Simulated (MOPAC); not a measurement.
Input for MOPAC: PM7 on C3H9N (SMILES CCCN).

```
PM7 1SCF PRECISE CHARGE=0 THREADS=1
C3H9N

C      1.71361766 1     0.17811216 1     0.24788524 1
C      0.21126878 1     0.22669426 1     0.51304272 1
C     -0.61649830 1    -0.29619460 1    -0.66272626 1
N     -2.06723180 1    -0.28090217 1    -0.48626775 1
H      1.97869787 1     0.78167447 1    -0.62362918 1
H      2.04537906 1    -0.84462315 1     0.05283960 1
H      2.28354320 1     0.55532150 1     1.09850842 1
H     -0.09476635 1     1.25541180 1     0.73229117 1
H     -0.02818689 1    -0.36240326 1     1.40496877 1
H     -0.31729871 1    -1.32483212 1    -0.88632667 1
H     -0.38222648 1     0.28805242 1    -1.55790471 1
H     -2.39314702 1     0.66266273 1    -0.30761624 1
H     -2.33315105 1    -0.83897404 1     0.31766834 1
```

It printed:

```
*******************************************************************************
 **                                                                           **
 **                              MOPAC v23.2.5                                **
 **                                                                           **
 *******************************************************************************
 ** MOPAC's Digital Object Identifier: https://doi.org/10.5281/zenodo.6511958 **
 **                                                                           **
 ** Please cite the open-source release paper for use of this MOPAC version:  **
 ** J. E. Moussa and J. J. P. Stewart (2026)                                  **
 ** MOPAC: An open-source semiempirical molecular orbital program             **
 ** J. Open Source Softw., 11(119), 8025, https://doi.org/10.21105/joss.08025 **
 *******************************************************************************

                              PM7 CALCULATION RESULTS

 *******************************************************************************
 *  PM7        - The PM7 Hamiltonian to be used
 *
 *
 *
 *                 CHARGE ON SYSTEM = 0
 *
 *
 *
 *  PRECISE    - TIGHTER CRITERIA TO BE USED
 *  1SCF       - DO 1 SCF AND THEN STOP
 *  THREADS=1  - MULTI-THREADING NOT USED
 *  T=         - A TIME OF 172800.0 SECONDS REQUESTED
 *  DUMP=N     - RESTART FILE WRITTEN EVERY 7200.0 SECONDS REQUESTED
 *******************************************************************************
PM7 1SCF PRECISE CHARGE=0 THREADS=1
 C3H9N

   ATOM   CHEMICAL          X               Y               Z
  NUMBER   SYMBOL      (ANGSTROMS)     (ANGSTROMS)     (ANGSTROMS)

     1       C          1.71361766  *   0.17811216  *   0.24788524  *
     2       C          0.21126878  *   0.22669426  *   0.51304272  *
     3       C         -0.61649830  *  -0.29619460  *  -0.66272626  *
     4       N         -2.06723180  *  -0.28090217  *  -0.48626775  *
     5       H          1.97869787  *   0.78167447  *  -0.62362918  *
     6       H          2.04537906  *  -0.84462315  *   0.05283960  *
     7       H          2.28354320  *   0.55532150  *   1.09850842  *
     8       H         -0.09476635  *   1.25541180  *   0.73229117  *
     9       H         -0.02818689  *  -0.36240326  *   1.40496877  *
    10       H         -0.31729871  *  -1.32483212  *  -0.88632667  *
    11       H         -0.38222648  *   0.28805242  *  -1.55790471  *
    12       H         -2.39314702  *   0.66266273  *  -0.30761624  *
    13       H         -2.33315105  *  -0.83897404  *   0.31766834  *



          CARTESIAN COORDINATES

    NO.       ATOM           X           Y           Z

     1         C          1.7136      0.1781      0.2479
     2         C          0.2113      0.2267      0.5130
     3         C         -0.6165     -0.2962     -0.6627
     4         N         -2.0672     -0.2809     -0.4863
     5         H          1.9787      0.7817     -0.6236
     6         H          2.0454     -0.8446      0.0528
     7         H          2.2835      0.5553      1.0985
     8         H         -0.0948      1.2554      0.7323
     9         H         -0.0282     -0.3624      1.4050
    10         H         -0.3173     -1.3248     -0.8863
    11         H         -0.3822      0.2881     -1.5579
    12         H         -2.3931      0.6627     -0.3076
    13         H         -2.3332     -0.8390      0.3177

 General Reference for PM7:
 "Optimization of Parameters for Semiempirical Methods VI: More Modifications to the
 NDDO Approximations and Re-optimization of Parameters", J. J. P. Stewart, J. Mol. Mod., 1:32, 19 (2013)
 https://link.springer.com/article/10.1007/s00894-012-1667-x

           Empirical Formula: C3 H9 N  =    13 atoms



      MOLECULAR POINT GROUP   :   Cs


      RHF CALCULATION, NO. OF DOUBLY OCCUPIED LEVELS = 13


 -------------------------------------------------------------------------------
 PM7 1SCF PRECISE CHARGE=0 THREADS=1
 C3H9N



     1SCF WAS SPECIFIED, SO BFGS WAS NOT USED
     SCF FIELD WAS ACHIEVED


                              PM7 CALCULATION
                                                       MOPAC v23.2.5 Linux




          FINAL HEAT OF FORMATION =        -15.16906 KCAL/MOL =     -63.46735 KJ/MOL


          COSMO AREA              =        111.73 SQUARE ANGSTROMS
          COSMO VOLUME            =         95.75 CUBIC ANGSTROMS

          IONIZATION POTENTIAL    =          9.634370 EV
          HOMO LUMO ENERGIES (EV) =         -9.634  3.539
          NO. OF FILLED LEVELS    =         13
          MOLECULAR WEIGHT        =         59.1108         POINT GROUP:  Cs

          MOLECULAR DIMENSIONS (Angstroms)

            Atom       Atom       Distance
            H    13    H     7     4.88545
            H    11    H     9     2.98991
            H     8    H     6     2.76915


          SCF CALCULATIONS        =          1





   ATOM   CHEMICAL          X               Y               Z
  NUMBER   SYMBOL      (ANGSTROMS)     (ANGSTROMS)     (ANGSTROMS)

     1       C          1.71361766  *   0.17811216  *   0.24788524  *
     2       C          0.21126878  *   0.22669426  *   0.51304272  *
     3       C         -0.61649830  *  -0.29619460  *  -0.66272626  *
     4       N         -2.06723180  *  -0.28090217  *  -0.48626775  *
     5       H          1.97869787  *   0.78167447  *  -0.62362918  *
     6       H          2.04537906  *  -0.84462315  *   0.05283960  *
     7       H          2.28354320  *   0.55532150  *   1.09850842  *
     8       H         -0.09476635  *   1.25541180  *   0.73229117  *
     9       H         -0.02818689  *  -0.36240326  *   1.40496877  *
    10       H         -0.31729871  *  -1.32483212  *  -0.88632667  *
    11       H         -0.38222648  *   0.28805242  *  -1.55790471  *
    12       H         -2.39314702  *   0.66266273  *  -0.30761624  *
    13       H         -2.33315105  *  -0.83897404  *   0.31766834  *

                             CARTESIAN COORDINATES

   1    C        1.713617660     0.178112160     0.247885240
   2    C        0.211268780     0.226694260     0.513042720
   3    C       -0.616498300    -0.296194600    -0.662726260
   4    N       -2.067231800    -0.280902170    -0.486267750
   5    H        1.978697870     0.781674470    -0.623629180
   6    H        2.045379060    -0.844623150     0.052839600
   7    H        2.283543200     0.555321500     1.098508420
   8    H       -0.094766350     1.255411800     0.732291170
   9    H       -0.028186890    -0.362403260     1.404968770
  10    H       -0.317298710    -1.324832120    -0.886326670
  11    H       -0.382226480     0.288052420    -1.557904710
  12    H       -2.393147020     0.662662730    -0.307616240
  13    H       -2.333151050    -0.838974040     0.317668340


           Empirical Formula: C3 H9 N  =    13 atoms



      MOLECULAR POINT GROUP   :   Cs


                  EIGENVALUES
 -35.50145 -28.01610 -23.24130 -20.59938 -17.51759 -15.75841 -15.32263 -14.35284
 -13.33508 -12.81537 -12.40953 -11.56634  -9.63437   3.53929   3.99931   4.35174
   5.21895   5.65285   5.70813   5.92053   5.95976   6.42604   6.58812   6.87027
   6.94560


              NET ATOMIC CHARGES AND DIPOLE CONTRIBUTIONS

  ATOM NO.   TYPE          CHARGE      No. of ELECS.   s-Pop       p-Pop
    1          C          -0.430969        4.4310     1.04898     3.38199
    2          C          -0.306612        4.3066     1.05784     3.24877
    3          C          -0.121743        4.1217     1.05748     3.06426
    4          N          -0.612244        5.6122     1.65144     3.96080
    5          H           0.145140        0.8549     0.85486
    6          H           0.145140        0.8549     0.85486
    7          H           0.145273        0.8547     0.85473
    8          H           0.136128        0.8639     0.86387
    9          H           0.136132        0.8639     0.86387
   10          H           0.143507        0.8565     0.85649
   11          H           0.143511        0.8565     0.85649
   12          H           0.238365        0.7616     0.76164
   13          H           0.238374        0.7616     0.76163
 DIPOLE           X         Y         Z       TOTAL
 POINT-CHG.     1.006     0.308     0.642     1.232
 HYBRID         0.145     0.418     0.991     1.085
 SUM            1.151     0.726     1.632     2.125


          ATOMIC ORBITAL ELECTRON POPULATIONS

     Atom    s        px        py        pz
    1  C   1.04898   1.03293   1.17697   1.17209
    2  C   1.05784   1.00995   1.15054   1.08827
    3  C   1.05748   0.85907   1.15115   1.05404
    4  N   1.65144   1.17854   1.25880   1.52346
    5  H   0.85486
    6  H   0.85486
    7  H   0.85473
    8  H   0.86387
    9  H   0.86387
   10  H   0.85649
   11  H   0.85649
   12  H   0.76164
   13  H   0.76163

 **********************
 *                    *
 * JOB ENDED NORMALLY *
 *                    *
 **********************




 == MOPAC DONE ==
```

The run finished.

Cost: about 0.020 core-seconds (a rough figure).
